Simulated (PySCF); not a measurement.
From computed data to an observable: dipole moment from atomic charges

dichlorodifluoromethane (CCl2F2), SMILES FC(Cl)(Cl)F. Atoms are numbered in the order given.

```xyz
5

F      0.0000     1.0764    -1.1254
C      0.0000     0.0000    -0.3457
F      0.0000    -1.0764    -1.1254
Cl    -1.4698     0.0000     0.6568
Cl     1.4698     0.0000     0.6568
```

Geometry: B3LYP-D3(BJ)/def2-SVP.

Charges (e) from M06-2X/def2-TZVP (PySCF):

| atom | ESP fit | Mulliken |
|---|---|---|
| F1 | 0.019 | -0.130 |
| C2 | -0.148 | 0.323 |
| F3 | 0.019 | -0.130 |
| Cl4 | 0.054 | -0.031 |
| Cl5 | 0.054 | -0.031 |

The dipole moment of the full density is 0.44 D.

### Question
What dipole moment does each set of point charges give, and which comes closer to that of the density?

### Answer

μ = Σ q r, and 1 e Å = 4.8032 D.
ESP fit: Σ q r = (0.000, 0.000, 0.079) e Å, |μ| = 0.38 D.
Mulliken: Σ q r = (0.000, 0.000, 0.140) e Å, |μ| = 0.67 D.
ESP fit comes closer in size. Point charges leave out the atoms' own dipoles (lone pairs, polarised bonds); fits to the potential absorb them, partitions of the density don't.
